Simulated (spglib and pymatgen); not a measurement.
## Rb₂W₃SeO₁₂ structure problem

A powder of Rb2W3SeO12 is hexagonal.

Simulated powder pattern, Co Kα, λ = 1.79026 Å (kinematic, ideal powder, no thermal factors, no anomalous dispersion; the 18 strongest lines at most, above 1 %, up to 2θ = 90°):

```csv
2θ (°),I/Imax (%)
16.93,54
18.44,30
30.46,36
33.07,17
33.37,60
34.19,100
34.25,24
37.38,20
42.23,13
51.76,11
53.69,16
55.46,30
59.07,28
63.40,12
67.91,12
70.05,14
70.08,18
82.88,11
```

**Question.** Assign Miller indices and find the cell.

**Answer.** Centring P, a = 7.2638 Å, b = 7.2638 Å, c = 12.1595 Å, α = 90.00°, β = 90.00°, γ = 120.00°. Lines: 16.93° (0002), 18.44° (1 0 -1 1), 30.46° (1 0 -1 3), 33.07° (2 0 -2 0), 33.37° (1 1 -2 2), 34.19° (2 0 -2 1), 34.25° (0004), 37.38° (2 0 -2 2), 42.23° (2 0 -2 3), 51.76° (2 1 -3 3)+(1 2 -3 3), 53.69° (3 0 -3 2), 55.46° (2 0 -2 5), 59.07° (2 2 -4 0), 63.40° (2 0 -2 6), 67.91° (3 1 -4 3)+(1 3 -4 3), 70.05° (4 0 -4 1), 70.08° (2 2 -4 4), 82.88° (2 2 -4 6). The structure behind the pattern has space group P6₃ (No. 173); the lines alone need not fix it.

Structure: Materials Project mp-1209461, relaxed with DFT. Analysis: spglib and pymatgen, 0.01 Å.
